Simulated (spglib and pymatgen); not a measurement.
Space group P-42₁m (No. 113); a = b = 7.0911 Å, c = 4.6078 Å, α = β = γ = 90.00°

```csv
atom,site,symmetry,x,y,z
Tm,2c,2.mm,0.0000,0.5000,0.2031
Ag,2a,-4..,0.0000,0.0000,0.0000
Te,4e,..m,0.2983,0.2017,0.2851
```

### Question
Generate every atomic position in the conventional cell.

### Answer
8 atoms, in fractional coordinates:

```json
[
 {"atom": "Tm", "x": "0.0000", "y": "0.5000", "z": "0.2031"},
 {"atom": "Tm", "x": "0.5000", "y": "0.0000", "z": "0.7969"},
 {"atom": "Ag", "x": "0.0000", "y": "0.0000", "z": "0.0000"},
 {"atom": "Ag", "x": "0.5000", "y": "0.5000", "z": "0.0000"},
 {"atom": "Te", "x": "0.2017", "y": "0.7017", "z": "0.7149"},
 {"atom": "Te", "x": "0.2983", "y": "0.2017", "z": "0.2851"},
 {"atom": "Te", "x": "0.7017", "y": "0.7983", "z": "0.2851"},
 {"atom": "Te", "x": "0.7983", "y": "0.2983", "z": "0.7149"}
]
```

Coordinates from mp-1078600 of the Materials Project (computed, not measured). By spglib and pymatgen, symprec 0.01 Å.
